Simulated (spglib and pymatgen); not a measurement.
**PbF₂ in Pnma**

Space group Pnma (No. 62); a = 6.4081 Å, b = 3.8796 Å, c = 7.6638 Å, α = β = γ = 90.00°

```csv
atom,site,symmetry,x,y,z
Pb,4c,.m.,0.2449,0.7500,0.3941
F,4c,.m.,0.4741,0.2500,0.1535
F,4c,.m.,0.1408,0.7500,0.0651
```

### Question
Generate every atomic position in the conventional cell.

### Answer
12 atoms, in fractional coordinates:

| atom | x | y | z |
|---|---|---|---|
| Pb | 0.2449 | 0.7500 | 0.3941 |
| Pb | 0.2551 | 0.2500 | 0.8941 |
| Pb | 0.7449 | 0.7500 | 0.1059 |
| Pb | 0.7551 | 0.2500 | 0.6059 |
| F | 0.0259 | 0.7500 | 0.6535 |
| F | 0.4741 | 0.2500 | 0.1535 |
| F | 0.5259 | 0.7500 | 0.8465 |
| F | 0.9741 | 0.2500 | 0.3465 |
| F | 0.1408 | 0.7500 | 0.0651 |
| F | 0.3592 | 0.2500 | 0.5651 |
| F | 0.6408 | 0.7500 | 0.4349 |
| F | 0.8592 | 0.2500 | 0.9349 |

Coordinates from mp-2511 of the Materials Project (computed, not measured). By spglib and pymatgen, symprec 0.01 Å.
